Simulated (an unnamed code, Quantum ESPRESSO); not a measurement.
# Ballistic transmission: 3 layers of LiF(001) between Al(100) leads, part 2 of 4

Wanted: the transmission near the Fermi level and the conductance of this junction: 3 layers of LiF(001) between Al(100) leads.

Quantum ESPRESSO 7.5; plane-wave DFT, LDA, GBRV ultrasoft pseudopotentials; cross-check by the unnamed code with PAW datasets.

So far. Step 2 (Self-consistent run): The run needed 37 iterations to bring the estimated error under 1e-07 Ry; the largest force on any atom, held or free, is 0.68 eV/Å.

**3. Transmission with pwcond.x**

Level of this step: transmission by pwcond, lead and junction from one cell; plane-wave DFT, LDA, GBRV ultrasoft pseudopotentials (Quantum ESPRESSO).

prefixt takes both regions from one run: the lead from 0 to bdl, the scattering region from bdl to bds (units of alat). ikind = 1 puts the same lead on both sides. The program's T_tot counts both spins in a run without spin; the tables below give T per spin.

cond.in

```
&inputcond
  outdir = './out'
  prefixt = 'scf'
  tran_file = 'cond.dat'
  bdl = 2.8284271247
  bds = 11.4957359872
  ikind = 1
  ewind = 4.0
  epsproj = 1e-05
  nz1 = 7
  energy0 = 0.4
  denergy = -0.4
/
15
  0.00000000 0.00000000 0.01562500
  0.00000000 0.12500000 0.06250000
  0.00000000 0.25000000 0.06250000
  0.00000000 0.37500000 0.06250000
  0.00000000 0.50000000 0.03125000
  0.12500000 0.12500000 0.06250000
  0.12500000 0.25000000 0.12500000
  0.12500000 0.37500000 0.12500000
  0.12500000 0.50000000 0.06250000
  0.25000000 0.25000000 0.06250000
  0.25000000 0.37500000 0.12500000
  0.25000000 0.50000000 0.06250000
  0.37500000 0.37500000 0.06250000
  0.37500000 0.50000000 0.06250000
  0.50000000 0.50000000 0.01562500
3
```

Run with:

```
$ OMP_NUM_THREADS=1 mpirun -n 2 pwcond.x -in cond.in > cond.out
```

Output:

```text
[banner, memory and clock lines left out]
Program PWCOND v.7.5 starts

          URL

     ./out/scf.save/

     IMPORTANT: XC functional enforced from input :
     Exchange-correlation= PZ
                           (   1   1   0   0   0   0   0)
     Any further DFT definition will be discarded
     Please, verify this is what you really want

     Reading collected, re-writing distributed wavefunctions

===== INPUT FILE containing all the regions =====

     GEOMETRY:

     lattice parameter (alat)  =       5.3984  a.u.
     the volume                =    1808.5582 (a.u.)^3
     the cross section         =      29.1427 (a.u.)^2
     l of the unit cell        =      11.4957 (alat)
     number of atoms/cell      =           19
     number of atomic types    =            3

     crystal axes: (cart. coord. in units of alat)
               a(1) = (  1.0000  0.0000  0.0000 )
               a(2) = (  0.0000  1.0000  0.0000 )
               a(3) = (  0.0000  0.0000 11.4957 )

   Cartesian axes

     site n.     atom                  positions (alat units)
          1        Al     tau(  1)=(  0.0000  0.0000 11.4957  )
          2        Al     tau(  2)=(  0.5000  0.5000  0.7071  )
          3        Al     tau(  3)=(  0.0000  0.0000  1.4142  )
          4        Al     tau(  4)=(  0.5000  0.5000  2.1213  )
          5        Al     tau(  5)=(  0.0000  0.0000  2.8284  )
          6        Al     tau(  6)=(  0.5000  0.5000  3.5355  )
          7        F      tau(  7)=(  0.5000  0.5000  4.3407  )
          8        Li     tau(  8)=(  0.0000  0.0000  4.3407  )
          9        F      tau(  9)=(  0.0000  0.0000  5.0408  )
         10        Li     tau( 10)=(  0.5000  0.5000  5.0408  )
         11        F      tau( 11)=(  0.5000  0.5000  5.7409  )
         12        Li     tau( 12)=(  0.0000  0.0000  5.7409  )
         13        Al     tau( 13)=(  0.5000  0.5000  6.5460  )
         14        Al     tau( 14)=(  0.0000  0.0000  7.2531  )
         15        Al     tau( 15)=(  0.5000  0.5000  7.9602  )
         16        Al     tau( 16)=(  0.0000  0.0000  8.6673  )
         17        Al     tau( 17)=(  0.5000  0.5000  9.3744  )
         18        Al     tau( 18)=(  0.0000  0.0000 10.0815  )
         19        Al     tau( 19)=(  0.5000  0.5000 10.7886  )

     nr1s                      =           24
     nr2s                      =           24
     nr3s                      =          250
     nr1sx                     =           24
     nr2sx                     =           24
     nr3sx                     =          250
     nr1                       =           25
     nr2                       =           25
     nr3                       =          288
     nr1x                      =           25
     nr2x                      =           25
     nr3x                      =          288

 _______________________________
  Radii of nonlocal spheres:

     type       ibeta     ang. mom.          radius (alat units)
       Al         1         0                    0.3554
       Al         2         1                    0.3554
       Al         3         2                    0.3554
       F          1         0                    0.2615
       F          2         0                    0.2615
       F          3         1                    0.2615
       F          4         1                    0.2615
       Li         1         0                    0.3735
       Li         2         0                    0.3735
       Li         3         0                    0.3735
       Li         4         1                    0.3735
       Li         5         1                    0.3735
----- General information -----

--- T calc. with identical leads (ikind=1) ---

     nrx                       =           24
     nry                       =           24
     nz1                       =            7

     energy0               =         4.0E-01
     denergy               =        -4.0E-01
     nenergy               =          3
     ecut2d                =         4.0E+01
     ewind                 =         4.0E+00
     epsproj               =         1.0E-05

     number of k_|| points=   15
                       cryst. coord.
        k(    1) = (   0.0000000   0.0000000), wk =   0.0156250
        k(    2) = (   0.0000000   0.1250000), wk =   0.0625000
        k(    3) = (   0.0000000   0.2500000), wk =   0.0625000
        k(    4) = (   0.0000000   0.3750000), wk =   0.0625000
        k(    5) = (   0.0000000   0.5000000), wk =   0.0312500
        k(    6) = (   0.1250000   0.1250000), wk =   0.0625000
        k(    7) = (   0.1250000   0.2500000), wk =   0.1250000
        k(    8) = (   0.1250000   0.3750000), wk =   0.1250000
        k(    9) = (   0.1250000   0.5000000), wk =   0.0625000
        k(   10) = (   0.2500000   0.2500000), wk =   0.0625000
        k(   11) = (   0.2500000   0.3750000), wk =   0.1250000
        k(   12) = (   0.2500000   0.5000000), wk =   0.0625000
        k(   13) = (   0.3750000   0.3750000), wk =   0.0625000
        k(   14) = (   0.3750000   0.5000000), wk =   0.0625000
        k(   15) = (   0.5000000   0.5000000), wk =   0.0156250
----- Information about left/right lead -----

     nocros                   =            9
     noins                    =           27
     norb                     =           45
     norbf                    =          141
     nrz                      =           62

      iorb      type   ibeta   ang. mom.   m       position (alat)
        1        1       1        0        1   taunew(   1)=(  0.0000  0.0000  0.0000)
        2        1       2        1        1   taunew(   2)=(  0.0000  0.0000  0.0000)
        3        1       2        1        2   taunew(   3)=(  0.0000  0.0000  0.0000)
        4        1       2        1        3   taunew(   4)=(  0.0000  0.0000  0.0000)
        5        1       3        2        1   taunew(   5)=(  0.0000  0.0000  0.0000)
        6        1       3        2        2   taunew(   6)=(  0.0000  0.0000  0.0000)
        7        1       3        2        3   taunew(   7)=(  0.0000  0.0000  0.0000)
        8        1       3        2        4   taunew(   8)=(  0.0000  0.0000  0.0000)
        9        1       3        2        5   taunew(   9)=(  0.0000  0.0000  0.0000)
       10        1       1        0        1   taunew(  10)=(  0.5000  0.5000  0.7071)
       11        1       2        1        1   taunew(  11)=(  0.5000  0.5000  0.7071)
       12        1       2        1        2   taunew(  12)=(  0.5000  0.5000  0.7071)
       13        1       2        1        3   taunew(  13)=(  0.5000  0.5000  0.7071)
       14        1       3        2        1   taunew(  14)=(  0.5000  0.5000  0.7071)
[...]
117        1       2        1        2   taunew( 117)=(  0.0000  0.0000  7.2531)
      118        1       2        1        3   taunew( 118)=(  0.0000  0.0000  7.2531)
      119        1       3        2        1   taunew( 119)=(  0.0000  0.0000  7.2531)
      120        1       3        2        2   taunew( 120)=(  0.0000  0.0000  7.2531)
      121        1       3        2        3   taunew( 121)=(  0.0000  0.0000  7.2531)
      122        1       3        2        4   taunew( 122)=(  0.0000  0.0000  7.2531)
      123        1       3        2        5   taunew( 123)=(  0.0000  0.0000  7.2531)
      124        1       1        0        1   taunew( 124)=(  0.5000  0.5000  7.9602)
      125        1       2        1        1   taunew( 125)=(  0.5000  0.5000  7.9602)
      126        1       2        1        2   taunew( 126)=(  0.5000  0.5000  7.9602)
      127        1       2        1        3   taunew( 127)=(  0.5000  0.5000  7.9602)
      128        1       3        2        1   taunew( 128)=(  0.5000  0.5000  7.9602)
      129        1       3        2        2   taunew( 129)=(  0.5000  0.5000  7.9602)
      130        1       3        2        3   taunew( 130)=(  0.5000  0.5000  7.9602)
      131        1       3        2        4   taunew( 131)=(  0.5000  0.5000  7.9602)
      132        1       3        2        5   taunew( 132)=(  0.5000  0.5000  7.9602)
      133        1       1        0        1   taunew( 133)=(  0.0000  0.0000  8.6673)
      134        1       2        1        1   taunew( 134)=(  0.0000  0.0000  8.6673)
      135        1       2        1        2   taunew( 135)=(  0.0000  0.0000  8.6673)
      136        1       2        1        3   taunew( 136)=(  0.0000  0.0000  8.6673)
      137        1       3        2        1   taunew( 137)=(  0.0000  0.0000  8.6673)
      138        1       3        2        2   taunew( 138)=(  0.0000  0.0000  8.6673)
      139        1       3        2        3   taunew( 139)=(  0.0000  0.0000  8.6673)
      140        1       3        2        4   taunew( 140)=(  0.0000  0.0000  8.6673)
      141        1       3        2        5   taunew( 141)=(  0.0000  0.0000  8.6673)
 ngper, shell number =           97          16
 ngper, n2d =           97          57
---  E-Ef =    0.4000000  k =    0.0000000   0.0000000
---  ie =          1  ik =          1
 Nchannels of the left tip =            1
 Right moving states:
   k1(2pi/a)   k2(2pi/a)   E-Ef (eV)
   0.2743524  -0.0000016   0.4000000
 Left moving states:
   k1(2pi/a)   k2(2pi/a)   E-Ef (eV)
  -0.2743524  -0.0000016   0.4000000

 to transmit
 Band j to band i transmissions and reflections:
    j         i     |T_ij|^2    |R_ij|^2

    1 -->     1     0.00057     0.99943
   Total T_j, R_j =    0.00057  0.99943

E-Ef(ev), T(x2 spins) =    0.4000000   0.0011355
---  E-Ef =    0.0000000  k =    0.0000000   0.0000000
---  ie =          2  ik =          1
 Nchannels of the left tip =            1
 Right moving states:
   k1(2pi/a)   k2(2pi/a)   E-Ef (eV)
   0.2309971  -0.0000016   0.0000000
 Left moving states:
   k1(2pi/a)   k2(2pi/a)   E-Ef (eV)
  -0.2309971  -0.0000016   0.0000000

 to transmit
 Band j to band i transmissions and reflections:
    j         i     |T_ij|^2    |R_ij|^2

    1 -->     1     0.00037     0.99963
   Total T_j, R_j =    0.00037  0.99963

E-Ef(ev), T(x2 spins) =    0.0000000   0.0007442
---  E-Ef =   -0.4000000  k =    0.0000000   0.0000000
---  ie =          3  ik =          1
 Nchannels of the left tip =            1
 Right moving states:
   k1(2pi/a)   k2(2pi/a)   E-Ef (eV)
   0.1860683  -0.0000016  -0.4000000
 Left moving states:
   k1(2pi/a)   k2(2pi/a)   E-Ef (eV)
  -0.1860683  -0.0000016  -0.4000000

 to transmit
 Band j to band i transmissions and reflections:
    j         i     |T_ij|^2    |R_ij|^2

    1 -->     1     0.00025     0.99975
   Total T_j, R_j =    0.00025  0.99975

E-Ef(ev), T(x2 spins) =   -0.4000000   0.0005085
 ngper, shell number =           95          47
 ngper, n2d =           95          62
[... further energies and points left out ...]
---  E-Ef =    0.4000000  k =    0.5000000   0.5000000
---  ie =          1  ik =         15
 Nchannels of the left tip =            2
 Right moving states:
   k1(2pi/a)   k2(2pi/a)   E-Ef (eV)
   0.2483330  -0.0000033   0.4000000
   0.2483330  -0.0000033   0.4000000
 Left moving states:
   k1(2pi/a)   k2(2pi/a)   E-Ef (eV)
  -0.2483330  -0.0000033   0.4000000
  -0.2483330  -0.0000033   0.4000000

 to transmit
 Band j to band i transmissions and reflections:
    j         i     |T_ij|^2    |R_ij|^2

    1 -->     1     0.00000     0.62214
    1 -->     2     0.00000     0.37785
   Total T_j, R_j =    0.00000  1.00000

    2 -->     1     0.00000     0.37785
    2 -->     2     0.00000     0.62214
   Total T_j, R_j =    0.00000  1.00000

E-Ef(ev), T(x2 spins) =    0.4000000   0.0000120
---  E-Ef =    0.0000000  k =    0.5000000   0.5000000
---  ie =          2  ik =         15
 Nchannels of the left tip =            4
 Right moving states:
   k1(2pi/a)   k2(2pi/a)   E-Ef (eV)
  -0.1363510   0.0000011   0.0000000
  -0.1386786  -0.0000031   0.0000000
   0.1691525  -0.0000034   0.0000000
   0.1691525  -0.0000034   0.0000000
 Left moving states:
   k1(2pi/a)   k2(2pi/a)   E-Ef (eV)
   0.1363510   0.0000011   0.0000000
   0.1386785  -0.0000031   0.0000000
  -0.1691525  -0.0000034   0.0000000
  -0.1691525  -0.0000034   0.0000000

 to transmit
 Band j to band i transmissions and reflections:
    j         i     |T_ij|^2    |R_ij|^2

    1 -->     1     0.00001     0.99999
    1 -->     2     0.00000     0.00000
    1 -->     3     0.00000     0.00000
    1 -->     4     0.00000     0.00000
   Total T_j, R_j =    0.00001  0.99999

    2 -->     1     0.00000     0.00000
    2 -->     2     0.00000     1.00000
    2 -->     3     0.00000     0.00000
    2 -->     4     0.00000     0.00000
   Total T_j, R_j =    0.00000  1.00000

    3 -->     1     0.00000     0.00000
    3 -->     2     0.00000     0.00000
    3 -->     3     0.00000     0.75390
    3 -->     4     0.00000     0.24609
   Total T_j, R_j =    0.00000  1.00000

    4 -->     1     0.00000     0.00000
    4 -->     2     0.00000     0.00000
    4 -->     3     0.00000     0.24609
    4 -->     4     0.00000     0.75390
   Total T_j, R_j =    0.00000  1.00000

E-Ef(ev), T(x2 spins) =    0.0000000   0.0000268
---  E-Ef =   -0.4000000  k =    0.5000000   0.5000000
---  ie =          3  ik =         15
 Nchannels of the left tip =            4
 Right moving states:
   k1(2pi/a)   k2(2pi/a)   E-Ef (eV)
   0.0841927  -0.0000034  -0.4000000
   0.0841927  -0.0000034  -0.4000000
  -0.2663453   0.0000011  -0.4000000
  -0.2674984  -0.0000029  -0.4000000
 Left moving states:
   k1(2pi/a)   k2(2pi/a)   E-Ef (eV)
  -0.0841927  -0.0000034  -0.4000000
  -0.0841927  -0.0000034  -0.4000000
   0.2663453   0.0000011  -0.4000000
   0.2674983  -0.0000029  -0.4000000

 to transmit
 Band j to band i transmissions and reflections:
    j         i     |T_ij|^2    |R_ij|^2

    1 -->     1     0.00000     0.86403
    1 -->     2     0.00000     0.13596
    1 -->     3     0.00000     0.00000
    1 -->     4     0.00000     0.00000
   Total T_j, R_j =    0.00000  1.00000

    2 -->     1     0.00000     0.13596
    2 -->     2     0.00000     0.86403
    2 -->     3     0.00000     0.00000
    2 -->     4     0.00000     0.00000
   Total T_j, R_j =    0.00000  1.00000

    3 -->     1     0.00000     0.00000
    3 -->     2     0.00000     0.00000
    3 -->     3     0.00001     0.99999
    3 -->     4     0.00000     0.00000
   Total T_j, R_j =    0.00001  0.99999

    4 -->     1     0.00000     0.00000
    4 -->     2     0.00000     0.00000
    4 -->     3     0.00000     0.00000
    4 -->     4     0.00000     1.00000
   Total T_j, R_j =    0.00000  1.00000

E-Ef(ev), T(x2 spins) =   -0.4000000   0.0000291
   T_tot     0.40000      0.41880E-03
   T_tot     0.00000      0.32820E-03
   T_tot    -0.40000      0.34673E-03

Note: The following floating-point exceptions are signalling: IEEE_UNDERFLOW_FLAG
Note: The following floating-point exceptions are signalling: IEEE_UNDERFLOW_FLAG
```

Numbers from this step:

| Property | Result |
| --- | --- |
| lead channels at the Fermi level, one spin | 1.703 |
| transmission at the Fermi level, one spin | 1.64e-4 |
| conductance | 1.64e-4 G₀ |

Per spin; mean over the k mesh across the current. The open channels, zone mean by energy, zero at the Fermi level:

| energy (eV) | open channels, zone mean |
| --- | --- |
| -0.400 | 1.58 |
| 0.000 | 1.70 |
| 0.400 | 1.86 |

Per spin; mean over the k mesh across the current. Table of transmission, zone mean by energy, zero at the Fermi level:

| energy (eV) | transmission, zone mean |
| --- | --- |
| -0.400 | 1.7e-4 |
| 0.000 | 1.6e-4 |
| 0.400 | 2.1e-4 |

At 0.000 eV; k in fractions of b1, b2. Transmission by k point:

| k1 | k2 | weight | t | channels |
| --- | --- | --- | --- | --- |
| 0 | 0 | 0.01562 | 3.72e-4 | 1 |
| 0 | 0.125 | 0.0625 | 4.32e-5 | 1 |
| 0 | 0.25 | 0.0625 | 1.12e-4 | 2 |
| 0 | 0.375 | 0.0625 | 4.49e-5 | 1 |
| 0 | 0.5 | 0.03125 | 0.001718 | 2 |
| 0.125 | 0.125 | 0.0625 | 1.15e-6 | 1 |
| 0.125 | 0.25 | 0.125 | 4.53e-5 | 2 |
| 0.125 | 0.375 | 0.125 | 5.28e-5 | 1 |
| 0.125 | 0.5 | 0.0625 | 8.70e-4 | 2 |
| 0.25 | 0.25 | 0.0625 | 5.00e-8 | 1 |
| 0.25 | 0.375 | 0.125 | 1.10e-4 | 2 |
| 0.25 | 0.5 | 0.0625 | 1.27e-4 | 2 |
| 0.375 | 0.375 | 0.0625 | 4.53e-5 | 3 |
| 0.375 | 0.5 | 0.0625 | 8.60e-6 | 2 |
| 0.5 | 0.5 | 0.01562 | 1.34e-5 | 4 |

At no point does T exceed the number of channels.

[end of part 2 of 4]

[Logs are printed without paths, hosts, clocks, repeated set-up lines and the standing remarks that a program may print on its own settings, such as how far it seeks lower states.]

[Hosts, paths, dates, database ids (printed as entryN), source tags and the programs' standing remarks are cut or masked in the printed files.]

[Maps of the electrostatic potential energy from the unnamed code leave out the sawtooth potential of an applied field or a dipole correction, so their vacuum need not be flat; planar profiles and work functions include it.]
